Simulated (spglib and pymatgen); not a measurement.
```cif
data_F28Pt4Tb4
_chemical_formula_sum 'Tb4 Pt4 F28'
_space_group_name_H-M_alt 'P21/c'
_space_group_IT_number 14
_space_group_name_Hall '-P 2ybc'
_cell_length_a 8.82234
_cell_length_b 5.44710
_cell_length_c 11.89371
_cell_angle_alpha 90.000
_cell_angle_beta 117.882
_cell_angle_gamma 90.000
loop_
_space_group_symop_operation_xyz
  'x, y, z'
  '-x, -y, -z'
  '-x, y+1/2, -z+1/2'
  'x, -y+1/2, z+1/2'
loop_
_atom_site_label
_atom_site_type_symbol
_atom_site_symmetry_multiplicity
_atom_site_Wyckoff_symbol
_atom_site_fract_x
_atom_site_fract_y
_atom_site_fract_z
_atom_site_occupancy
Tb1 Tb 4 e 0.18670 0.26080 0.26450 1
Pt1 Pt 4 e 0.27220 0.75730 0.04290 1
F1 F 4 e 0.70560 0.43470 0.08660 1
F2 F 4 e 0.27470 0.45950 0.13370 1
F3 F 4 e 0.25620 0.94250 0.17670 1
F4 F 4 e 0.47940 0.27100 0.35880 1
F5 F 4 e 0.27830 0.43740 0.45950 1
F6 F 4 e 0.02340 0.74350 0.44920 1
F7 F 4 e 0.03520 0.59720 0.23110 1
```

Question: Treat the ions as point charges Tb +3, Pt +4, F -1: what are the Madelung potentials and the lattice sum per formula unit?

Answer: Ewald energy -162.19 eV per TbPtF7 (-15649 kJ/mol). Potentials: Tb (4e) -28.26 V, Pt (4e) -37.70 V, F (4e at 0.706, 0.435, 0.087) 12.55 V, F (4e at 0.275, 0.460, 0.134) 12.72 V, F (4e at 0.256, 0.943, 0.177) 12.93 V, F (4e at 0.479, 0.271, 0.359) 12.60 V, F (4e at 0.278, 0.437, 0.460) 13.29 V, F (4e at 0.023, 0.744, 0.449) 13.17 V, F (4e at 0.035, 0.597, 0.231) 11.54 V (zero of potential: the cell average). This is the point-charge term alone, without repulsion, polarisation or covalency.

The structure is the DFT-relaxed one (GGA, GGA+U or r2SCAN) of Materials Project entry mp-1208369. Analysis: spglib and pymatgen, 0.01 Å.
